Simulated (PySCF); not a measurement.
Constitutional and geometric isomers with formula C2H3NO2. Isolated molecules, 0 K electronic values unless said otherwise. One relaxed conformer stands for each flexible species; it need not be the lowest. Strings in code marks are SMILES.

Level of theory: B3LYP-D3(BJ)/def2-TZVP // PBE0-D4/def2-TZVP run with PySCF 2.14.0. B3LYP has the VWN-RPA correlation part, as in Gaussian. Delta-SCF ions had no search for a lower state. Excitations are Tamm–Dancoff values on a coarser integration grid. The basis has no diffuse functions, so Rydberg states are missing or too high.

| species | S1 oscillator strength | vertical ionisation energy (Delta-SCF) (eV) | T1 excitation (TDA) (eV) | S1 excitation (TDA) (eV) |
|---|---|---|---|---|
| `NC(O)=C=O` | 0.001 | 8.60 | 2.59 | 3.04 |
| `O=CNC=O` (O–C–N–C torsion 0°, C–N–C–O torsion 0°) | 0.002 | 9.96 | 3.84 | 4.31 |
| `[H]/N=C/OC=O` (N–C–O–C torsion 180°, C–O–C–O torsion 0°) | 0.000 | 10.64 | 4.72 | 5.33 |
| `C=NC(=O)O` (C–N–C–O torsion 65°, O–C–O–H torsion 0°) | 0.001 | 10.26 | 3.96 | 4.61 |
| `N#COCO` | 0.006 | 11.29 | 6.60 | 7.24 |
| `N(=C\O)/C=O` (O–C–N–C torsion 34°, N–C–O–H torsion 2°) | 0.001 | 10.18 | 3.84 | 4.30 |
